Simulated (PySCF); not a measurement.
Gas-phase reaction: AlCl2OH + Al(OH)3 ⇌ 2 AlCl + 2 H2O + 2 O

Computed with PySCF and rigid-rotor harmonic-oscillator thermochemistry at 1 bar. † marks an energy on the PBE0/def2-TZVP geometry and frequencies; other levels use their own. MP2 and CCSD(T) freeze the core. 6-31G* has spherical d functions here. Open shells (unrestricted): O (multiplicity 3); the rest are closed-shell singlets. Spin-orbit splitting is ignored; it lowers the true energy and changes the entropy of O. B3LYP is the form with VWN-RPA correlation. AlCl2OH, Al(OH)3: computed as isolated molecules; such fragments, hydroxides, amides, oligomers or adducts are transient or little studied in the gas. MP2 isn't extrapolated to the basis-set limit. CCSD(T) isn't extrapolated to the basis-set limit.

| level | ΔH°(298 K), kJ |
|---|---|
| B3LYP/6-31G* | 1510 |
| CCSD(T)/def2-TZVPP† | ? |
| HF/6-31G* | 1090 |
| M06-2X/def2-TZVP† | ? |
| MP2/def2-SVP† | ? |
| PBE/def2-SVP | 1623 |
| PBE0/def2-QZVP† | ? |
| ωB97X-V/def2-TZVP† | 1623 |

Problem. Complete the blanks.

Solution. 
- CCSD(T)/def2-TZVPP†, ΔH°(298 K), kJ: 1569
- M06-2X/def2-TZVP†, ΔH°(298 K), kJ: 1626
- MP2/def2-SVP†, ΔH°(298 K), kJ: 1601
- PBE0/def2-QZVP†, ΔH°(298 K), kJ: 1579
